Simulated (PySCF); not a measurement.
Br4Ge, charge -1, doublet, at a GFN2-xTB geometry (a state made from the parent by changing its charge; the spin is typed, not shown lowest); TPSS/6-31G** run with PySCF.

The PySCF input:
```python
from pyscf import gto, scf, dft

mol = gto.Mole()
mol.atom = '''
    Br    2.11959711   -1.33425393    1.19026369
    Ge    0.24261362    0.09566994   -0.05706892
    Br   -1.08687086   -1.65327792   -1.23726846
    Br   -1.30450441    0.71028586    1.79978100
    Br    0.04995999    2.18977633   -1.70059893
'''
mol.basis = '6-31g**'
mol.charge = -1
mol.spin = 1
mol.verbose = 5
mol.build()

mf = dft.UKS(mol)
mf.xc = 'tpss'
mf.kernel()
```

It wrote (shortened):

```
PySCF version 2.14.0

[INPUT] verbose = 5
[INPUT] max_memory = 4000
[INPUT] num. atoms = 5
[INPUT] num. electrons = 173
[INPUT] charge = -1
[INPUT] spin (= nelec alpha-beta = 2S) = 1
[INPUT] symmetry False subgroup None
[INPUT] Mole.unit = angstrom
[INPUT] Symbol           X                Y                Z      unit          X                Y                Z       unit  Magmom
[...]
[INPUT] ---------------- BASIS SET ----------------
[INPUT] l, kappa, [nprim/nctr], expnt,             c_1 c_2 ...
[INPUT] Br
[...]
                                17074.44          0.01316744
                                3889.576          0.06504553
                                1097.096          0.2269505
                                352.0624          0.4768357
                                120.7002          0.3583677
[...]
                                589.3838          0.02994853
                                191.8738          0.1256009
                                72.95339          -0.0009832786
                                30.05839          -0.6013141
                                12.52927          -0.4913983
[...]
                                38.58948          0.05542122
                                16.37818          0.26812
                                7.221836          -0.1543606
                                3.263697          -0.7206306
                                1.465499          -0.3316437
[...]
                                0.754705          -0.2152659
                                0.300514          -0.9633941
[...]
                                589.3838          0.02995979
                                191.8738          0.1318228
                                72.95339          0.3432708
                                30.05839          0.4642345
                                12.52927          0.2079387
[...]
                                38.58948          -0.03041432
                                16.37818          0.04602725
                                7.221836          0.3650689
                                3.263697          0.4949232
                                1.465499          0.2090394
[...]
                                0.754705          0.3503065
                                0.300514          0.7182446
[...]
                                17.31284          0.3707384
                                5.607915          0.7097628
[...]
[INPUT] Ge
[...]
[...]
 -6.17071707e+00 -6.17047612e+00 -6.17047243e+00 -6.16748059e+00
 -6.16747709e+00 -6.16017512e+00 -6.16017129e+00 -6.15994764e+00
 -6.15994445e+00 -5.97178580e+00 -4.15807047e+00 -4.15796836e+00
 -4.15753061e+00 -2.32601324e+00 -2.32598864e+00 -2.32393812e+00
 -2.32389828e+00 -2.32372676e+00 -2.32370077e+00 -2.31754615e+00
 -2.31754028e+00 -2.31753272e+00 -2.31753171e+00 -2.31435403e+00
 -2.31434881e+00 -2.31259123e+00 -2.31257597e+00 -2.31242206e+00
 -2.31241608e+00 -2.30707415e+00 -2.30707277e+00 -2.30706758e+00
 -2.30706465e+00 -1.01172974e+00 -1.01149369e+00 -1.01122049e+00
 -1.01095070e+00 -1.01069716e+00 -5.68516415e-01 -5.54226935e-01
 -5.39643608e-01 -5.39378895e-01 -3.27053570e-01 -1.83479716e-01
 -1.75775305e-01 -1.70056426e-01 -1.28406770e-01 -1.26546176e-01
 -1.23373408e-01 -1.16823416e-01 -1.13508630e-01 -1.08156038e-01
 -1.06971115e-01 -1.05871740e-01 -4.47153931e-02  7.88049047e-02
  8.66464105e-02  9.80795489e-02  2.68624344e-01  2.92535962e-01
  2.97846891e-01  3.04860563e-01  3.77207301e-01  3.78625981e-01
  3.92683029e-01  4.01371625e-01  4.14283255e-01  4.41397809e-01
  4.65595721e-01  4.86886522e-01  4.87572567e-01  4.87672634e-01
  4.94757471e-01  5.04899569e-01  5.08964767e-01  5.18569019e-01
  5.36845594e-01  5.51601799e-01  5.56702647e-01  6.08110888e-01
  6.32410990e-01  6.43649950e-01  6.56294210e-01  7.05917003e-01
  7.09066922e-01  7.09521271e-01  7.13578791e-01  7.20526936e-01
  7.20713524e-01  7.22791591e-01  7.28009507e-01  7.30059177e-01
  7.40499785e-01  7.42322784e-01  7.93800658e-01  8.00176020e-01
  8.63716418e-01  8.70115250e-01  9.03465659e-01  9.79297069e-01
  1.01409583e+00  1.08980751e+00  1.09280359e+00  3.36051713e+00
  3.36107153e+00  3.41135826e+00  3.49656958e+00  3.49669787e+00
  4.78879943e+00  4.79122414e+00  4.79352007e+00  4.79439244e+00
  4.79575607e+00  4.79652475e+00  4.79793908e+00  4.80437403e+00
  4.80441841e+00  4.80534130e+00  4.80583107e+00  4.82482654e+00
  4.83040677e+00  4.84764465e+00  4.84984408e+00  4.87517200e+00
  4.89778671e+00  4.90938853e+00  4.96254691e+00  4.96806651e+00]
multiplicity <S^2> = 0.75164901  2S+1 = 2.0016483
nelec by numeric integration = [86.9999946  85.99999457]
E1 = -20962.330875707947  E2 = 6730.526358873095  Ecoul = 7174.50070328089  Exc = -443.9743444077951
Extra cycle  E= -12371.979273008  delta_E= 7.28e-12  |g|= 4.41e-06  |ddm|= 1.4e-05
converged SCF energy = -12371.979273008  <S^2> = 0.75164901  2S+1 = 2.0016483
```
